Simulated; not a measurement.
Gas-phase reaction in SMILES: COB(F)F [difluoro(methoxy)borane] → CO[B]F + F atom (the B-F bond at the site shown breaks; other sites are not compared here)
Geometries: B3LYP-D3(BJ)/def2-TZVP minima from the program, one conformer each, not searched for the lowest.

Quantity: bond dissociation energy (electronic energy difference), in kcal/mol. Cores are frozen in the correlated levels unless marked. UHF or UKS for open shells. Spin-orbit coupling is left out. Non-relativistic. CBS marks a two-point X^-3 extrapolation of the correlation energy; Hartree-Fock from the larger set.

CCSD(T)/CBS(cc-pVTZ,cc-pVQZ) gives 173.9 kcal/mol.

Another calculation gave 173.2 kcal/mol. Which level was it?
A. BHLYP/def2-TZVPD
B. PBE/def2-TZVPD
C. wB97M-V/def2-TZVPD
D. BLYP/def2-TZVPD

C, wB97M-V/def2-TZVPD. The others give 167.2 (BLYP), 163.6 (BHLYP), 170.3 (PBE) kcal/mol.
